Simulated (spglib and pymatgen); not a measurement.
LiGe: a form to analyse

This cell was written in a non-standard basis with a shifted origin.

```yaml
crystal:
  lattice:
    - [0.00000, 0.00000, -5.74387]
    - [4.86593, 4.86593, -8.61580]
    - [4.86593, -4.86593, 2.87194]
  atoms:
    - { symbol: Ge, position: [0.53496, 0.24923, 0.35788] }
    - { symbol: Ge, position: [0.49114, 0.85301, 0.14338] }
    - { symbol: Ge, position: [0.22128, 0.56751, 0.24716] }
    - { symbol: Ge, position: [0.48420, 0.46373, 0.96166] }
    - { symbol: Ge, position: [0.26510, 0.96373, 0.46166] }
    - { symbol: Ge, position: [0.25406, 0.74923, 0.85788] }
    - { symbol: Ge, position: [0.27204, 0.35301, 0.64338] }
    - { symbol: Ge, position: [0.50218, 0.06751, 0.74716] }
    - { symbol: Li, position: [0.65577, 0.44282, 0.60889] }
    - { symbol: Li, position: [0.67876, 0.60200, 0.33697] }
    - { symbol: Li, position: [0.03104, 0.10200, 0.83697] }
    - { symbol: Li, position: [0.72520, 0.71474, 0.76807] }
    - { symbol: Li, position: [0.80349, 0.94282, 0.10889] }
    - { symbol: Li, position: [0.07748, 0.21474, 0.26807] }
    - { symbol: Li, position: [0.95275, 0.87392, 0.49615] }
    - { symbol: Li, position: [0.10047, 0.37392, 0.99615] }
```

Problem. Reduce this cell to its standard setting and name the space group.

Solution. Tetragonal, point group 4/m, Pearson symbol tI32; the primitive cell holds 16 atoms. Sites, in one of the equivalent choices of origin:

Space group I4₁/a, origin choice 1 (No. 88); a = b = 9.732 Å, c = 5.744 Å, α = β = γ = 90.00°

```tsv
atom	site	symmetry	x	y	z
Li	16f	1	0.1360	0.0796	0.3011
Ge	16f	1	0.1073	0.3019	0.0154
```

Structure: Materials Project mp-9918, relaxed with DFT. Worked out with spglib and pymatgen to 0.01 Å.
